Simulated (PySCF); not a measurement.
Gas-phase reaction: WO₂F₂ + 4 SF₅ + F₂O = WO₃ + 4 SF₆

Computed with PySCF (xtb for GFN2) and rigid-rotor harmonic-oscillator thermochemistry at 1 bar. † marks an energy on the PBE0/def2-TZVP geometry and frequencies; other levels use their own. MP2 freezes the core. Open shells (unrestricted): SF₅ (multiplicity 2); the rest are closed-shell singlets. GFN2 has no spin-polarisation term. W: scalar-relativistic def2 core potential, no spin-orbit coupling. WO₂F₂: computed as isolated molecules; such fragments, hydroxides, amides, oligomers or adducts are transient or little studied in the gas. MP2 isn't extrapolated to the basis-set limit. Warning, point group unlike the PBE0 one: WO₂F₂ (GFN2-xTB).

PBE0/def2-TZVP gives ΔH°(298 K) = -693 kJ.

What do ωB97M-V/def2-TZVP†, MP2/def2-TZVPP†, GFN2-xTB give?

ωB97M-V/def2-TZVP†: -756 kJ; MP2/def2-TZVPP†: -890 kJ; GFN2-xTB: -590 kJ. For scale, ΔH°(298 K) is -693 kJ at this level, -756 kJ at ωB97M-V/def2-TZVP†, and runs from -890 to -458 kJ over the 17 levels computed († marks an energy on the PBE0/def2-TZVP geometry).
